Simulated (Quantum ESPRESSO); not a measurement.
Rb₃ScF₆, space group Fm-3m (No. 225):

```
Rb3ScF6
1.0
    0.00000     4.62434     4.62434
    4.62434     0.00000     4.62434
    4.62434     4.62434     0.00000
Rb Sc F
3 1 6
Direct
  0.75000   0.75000   0.75000
  0.25000   0.25000   0.25000
  0.50000   0.50000   0.50000
  0.00000   0.00000   0.00000
  0.78198   0.21802   0.21802
  0.21802   0.78198   0.78198
  0.21802   0.78198   0.21802
  0.78198   0.21802   0.78198
  0.21802   0.21802   0.78198
  0.78198   0.78198   0.21802
```
The geometry is a computed Materials Project entry, not a measured one. It is Rb3ScF6 in Fm-3m; whether this form has been observed was not checked. Stability against distortions was not tested. The run has no spin polarisation.

```csv
site,Wyckoff letter,site symmetry
Rb1,c,-43m
Rb2,b,m-3m
Sc,a,m-3m
F,e,4mm
```

Cores are frozen. Against all-electron runs on small test molecules, this scheme's |Vzz| missed by −6 to +4 % (−29 % in KF) on F.

Question: Where does symmetry force the field gradient to vanish or to be axial, and what does the PAW reconstruction of the field gradient on a scalar-relativistic PBE ground state (a modified build of Quantum ESPRESSO, JTH datasets) give?

Answer: 
```csv
site,by symmetry,Vzz (a.u.),η_Q
Rb1,vanishes (cubic site),0,–
Rb2,vanishes (cubic site),0,–
Sc,vanishes (cubic site),0,–
F,"axial, η = 0 (an axis of order 3 or more)",0.102,0.00
```
